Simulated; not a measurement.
Potential energy curve for B2, triplet.

Levels: CASSCF(6,8)/aug-cc-pVDZ.

The active space was taken from AVAS on the full valence shells. The lowest solution found at each distance is kept, so the active orbitals can change their character along the curve. Natural occupation numbers of the active orbitals:

| R / Å | occupations |
|---|---|
| 1.19 | 1.98 1.52 0.99 0.99 0.46 0.03 0.03 0.01 |
| 1.32 | 1.97 1.57 0.98 0.98 0.40 0.04 0.04 0.01 |
| 1.37 | 1.97 1.59 0.98 0.98 0.38 0.04 0.04 0.01 |
| 1.44 | 1.97 1.62 0.98 0.98 0.36 0.04 0.04 0.01 |
| 1.54 | 1.97 1.65 0.97 0.97 0.32 0.05 0.05 0.02 |
| 1.58 | 1.96 1.66 0.97 0.97 0.31 0.05 0.05 0.02 |
| 1.61 | 1.96 1.67 0.97 0.97 0.30 0.06 0.06 0.02 |
| 1.64 | 1.96 1.68 0.97 0.97 0.29 0.06 0.06 0.02 |
| 1.72 | 1.96 1.70 0.96 0.96 0.26 0.06 0.06 0.02 |
| 1.76 | 1.96 1.71 0.96 0.96 0.25 0.07 0.07 0.02 |
| 1.85 | 1.95 1.73 0.96 0.96 0.23 0.07 0.07 0.03 |

The scan ran from 1.19 to 6.47 Å; beyond the distances shown full CI changes its symmetry label.
